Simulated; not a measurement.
# Trilayer H-MoTe2 in a field along the normal: induced dipole (PBEsol)

A gate puts a field across trilayer H-MoTe2. How large is the induced dipole, and what happens to the gap?

All values are computed: unnamed code, PBEsol, plane waves, no spin–orbit coupling; sawtooth field with a dipole correction, atoms held at their zero-field places, cell area 10.72 Å². The field is the one in the vacuum. Energy changes count from the zero-field run.

```
field (V/Å)  dipole (e·Å)  energy change (meV)  gap on the path (eV)
       0.05         0.055                 -1.4                  0.38
        0.1         0.110                 -5.5                  0.37
        0.2         0.220                -22.0                  0.35
        0.3             ?                    ?                     ?
        0.4         0.440                -88.0                  0.27
```

**Fit.** A least-squares line through the shown values, as rounded, is dipole = 0.000 + 1.1 × field (V/Å); it misses them by 0.000 e·Å at most. The fit misses the rows by 0.000 e·Å on average, and their plain mean by 0.124 e·Å, so the fit does better. The slope is the electronic polarisability of the cell, α = 1.1 e·Å²/V. It also sets the energy, −αF²/2 for a sheet without a dipole of its own: -88.0 meV at 0.4 V/Å. From the weakest to the strongest field the gap on the path changes by -0.11 eV, since the field shifts the levels of one sheet against the other.

**The withheld row.** The prediction is 0.000 + 1.1 × (0.3) = 0.330 e·Å. The run gave dipole 0.330 e·Å, energy change -49.5 meV, gap on the path 0.31 eV. The miss in dipole is +0.000 e·Å, within the scatter of the fitted rows. The mean of the shown rows would have missed by +0.124 e·Å.

Ions don't move, so the lattice part of the screening is missing; semilocal functionals overestimate polarisabilities somewhat.

Measured cost of this study's runs, whether or not they are used above (Te2Mo, 9 atoms, cutoff 420 eV), all on 4 threads of Intel Xeon Platinum 8375C at 2.90GHz (Ice Lake), shared host:

| run | level | k-mesh | runs | wall time |
| --- | --- | --- | --- | --- |
| relaxation of atoms | PBEsol+D3(BJ) | 6×6×1 | 1 | 19 s |
| SCF, states at listed k-points and DOS | PBEsol | 12×12×1 | 1 | 38 s |
| SCF and bands | PBEsol | 12×12×1 | 5 | 43 to 49 s each |

[Logs are printed without paths, hosts, clocks, repeated set-up lines and the standing remarks that a program may print on its own settings, such as how far it seeks lower states.]
